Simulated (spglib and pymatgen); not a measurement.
Space group R-3, hexagonal axes (No. 148); a = b = 7.6191 Å, c = 21.6287 Å, α = β = 90.00°, γ = 120.00°

```json
[
 {"atom": "Y", "site": "6c", "symmetry": "3.", "x": "0.0000", "y": "0.0000", "z": "0.1668"},
 {"atom": "I", "site": "18f", "symmetry": "1", "x": "0.3332", "y": "0.0164", "z": "0.0855"}
]
```

State what symmetry allows for the dielectric, piezoelectric and elastic tensors.


| Property | Value |
|---|---|
| Point group | -3 |
| Centre of inversion | yes |
| Chiral (Sohncke) group | no |
| Spontaneous polarisation | forbidden |
| Dielectric tensor | 2 independent; non-zero ε11, ε22, ε33 |
| Piezoelectric tensor | all zero |
| Elastic tensor | 7 independent; non-zero C11, C12, C13, C14, C15, C22, C23, C24, C25, C33, C44, C46, C55, C56, C66 |

(Cartesian frame: a along x, b in the xy plane; Voigt indices.)

Coordinates from mp-571442 of the Materials Project (computed, not measured). Analysis: spglib and pymatgen, 0.01 Å.
